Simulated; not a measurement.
Unnamed-code run on Pt3Ti (P4mm, 4 atoms in the cell): self-consistent single point.

Computed with PBE (plane waves, PAW; the unnamed code).

```yaml
crystal:
  lattice:
    - [3.93960, 0.00000, 0.00000]
    - [0.00000, 3.93960, 0.00000]
    - [0.00000, 0.00000, 3.93960]
  atoms:
    - { symbol: Ti, position: [0.00000, 0.00000, 0.01269] }
    - { symbol: Pt, position: [0.00000, 0.50000, 0.50000] }
    - { symbol: Pt, position: [0.50000, 0.00000, 0.50000] }
    - { symbol: Pt, position: [0.50000, 0.50000, 0.00000] }
```

Reference input (self-consistent single point, DFT, PBE, plane waves, default PAW files): basis.ecutwfc = 420 eV; kpoints.mp_grid.grid = 8 8 8; hamiltonian.xc = pbe; hamiltonian.pseudopotentials = {kind: paw} (the program's default PAW files); scf.occupations.method = gaussian; scf.occupations.width = 0.1 eV. This run's input differs from it in these lines:

Input for the unnamed code:
```diff
@@ -18,3 +18,3 @@
 scf:
-  occupations: { method: gaussian, width: 0.1 }
+  occupations: { method: gaussian, width: 0.3 }
 output:
```

The program printed (abridged):

```
SCF iter   1: F=—  HF=-40072.174327 eV  |F-HF|=—  |Δ(HF+E_count)|=         —  Δρ=1.14e-2  dr2=1.07e-1  ethr=1.77e-3  ⟨swp⟩=4.8  Hψ=9313  notcnv=0
all-band conjugate gradients solve this SCF's bands
preconditioner: auto → Kerker (q_TF=auto, 2.763 Å⁻¹)
SCF iter   2: F=—  HF=-40072.170696 eV  |F-HF|=—  |Δ(HF+E_count)|=   3.63e-3  Δρ=5.95e-3  dr2=3.13e-2  ethr=1.62e-4  ⟨swp⟩=1.0  Hψ=3600  notcnv=0
SCF iter   3: F=—  HF=-40072.168666 eV  |F-HF|=—  |Δ(HF+E_count)|=   2.03e-3  Δρ=5.22e-4  dr2=1.37e-4  ethr=4.74e-5  ⟨swp⟩=1.0  Hψ=3003  notcnv=0
SCF iter   4: F=—  HF=-40072.168683 eV  |F-HF|=—  |Δ(HF+E_count)|=   1.75e-5  Δρ=1.15e-4  dr2=1.15e-5  ethr=2.07e-7  ⟨swp⟩=2.3  Hψ=4378  notcnv=0
SCF iter   5: F=—  HF=-40072.168727 eV  |F-HF|=—  |Δ(HF+E_count)|=   4.39e-5  Δρ=2.19e-5  dr2=1.71e-7  ethr=1.75e-8  ⟨swp⟩=1.0  Hψ=3002  notcnv=0
SCF iter   6: F=-40072.168727 eV  HF=-40072.168727 eV  |F-HF|=1.56e-8  |Δ(HF+E_count)|=   2.52e-8  Δρ=5.64e-6  dr2=2.61e-8  ethr=1.52e-10  ⟨swp⟩=5.0  Hψ=10901  notcnv=0
SCF 1 converged in 6 iterations: F = -40072.168727 eV  dr2 = 2.61e-8
Free energy (F): -40072.168727 eV
Internal energy: -40072.085334 eV  (E = F + TS)
E sigma→0 (E₀):  -40072.127031 eV
Entropy (-TS):   -0.083393 eV (-20.848 meV/atom)
Fermi energy:    21.636684 eV
--- Forces (eV/Å), atoms counted from 1 ---
  atom   1  Ti    -0.00000000     0.00000000    -0.20773898
  atom   2  Pt     0.00000000     0.00000000     0.08205209
  atom   3  Pt     0.00000000     0.00000000     0.08205209
  atom   4  Pt     0.00000000     0.00000000     0.04366775
--- Stress (GPa, compression-positive) ---
        1.668352       0.000000       0.000000
        0.000000       1.668352       0.000000
        0.000000       0.000000       1.717323
  P = ⅓ Tr σ = 1.6847 GPa (16.847 kbar)
  The stress holds the Pulay correction. Without it, at fixed plane waves, as pw.x and ABINIT print it: P = 1.6205 GPa
```

The run converged in 6 iterations. Against the reference run the free energy falls by 8.4 meV/atom, the pressure hardly changes (1.66 to 1.68 GPa) and the largest force goes from 0.197 to 0.208 eV/Å.

The starting cell has typed, rounded lattice constants, without a prior relaxation at this level. Its lattice was rescaled by up to half a per cent. One atom was moved a little off its site on purpose. Spin polarisation is off. The unnamed code's pressure includes its estimate of the finite-basis (Pulay) stress.
